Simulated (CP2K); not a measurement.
Band structure of InP (P1, 2 atoms in the cell).

```yaml
crystal:
  lattice:
    - [4.17472, 0.00000, 0.00000]
    - [2.08736, 3.61542, 0.00000]
    - [2.08736, 1.20514, 3.40865]
  atoms:
    - { symbol: In, position: [0.99855, 0.99934, 0.99960] }
    - { symbol: P, position: [0.25145, 0.25066, 0.25040] }
```

Method of the run: PBE, GPW, DZVP-MOLOPT-SR-GTH basis, GTH-PBE potentials (GTH_POTENTIALS) in CP2K.

Settings: CUTOFF = 500 Ry; REL_CUTOFF = 60 Ry; SMEAR/METHOD = FERMI_DIRAC; ELECTRONIC_TEMPERATURE = 580.23 K; KPOINTS/SCHEME = MONKHORST-PACK 8 8 8; GAMMA_CENTERED = T; XC_FUNCTIONAL = PBE; In/BASIS_SET = DZVP-MOLOPT-SR-GTH; In/POTENTIAL = GTH-PBE-q13; P/BASIS_SET = DZVP-MOLOPT-SR-GTH; P/POTENTIAL = GTH-PBE-q5; METHOD = GPW; EPS_DEFAULT = 1e-11; EXTRAPOLATION = USE_GUESS.

The starting cell comes from a database of computed structures (which also holds hypothetical and non-ambient phases and stackings), without a prior relaxation at this level. Its atoms were displaced at random from the sites of space group no. 216. Values carry the incompleteness of an atom-centred basis.

Problem. Predict the gap along the standard path and the places of the band edges.

Solution. The gap along the path is 0.52 eV, direct at Γ to within 0.01 eV.

Levels in eV from the top of the valence band on the SCF mesh, bands 6 to 10:
```
point       6      7      8      9    10
-----  ------  -----  -----  -----  ----
Γ      -11.42  -0.06  -0.05   0.00  0.52
X       -9.16  -5.72  -2.31  -2.29  1.79
W       -9.09  -5.58  -2.93  -2.87  4.32
K       -9.18  -5.57  -3.25  -1.95  2.35
L       -9.80  -5.63  -1.00  -0.98  1.37
U       -9.18  -5.57  -3.25  -1.94  2.35
```

Higher empty bands are left out: an atom-centred basis made for the valence describes them poorly.
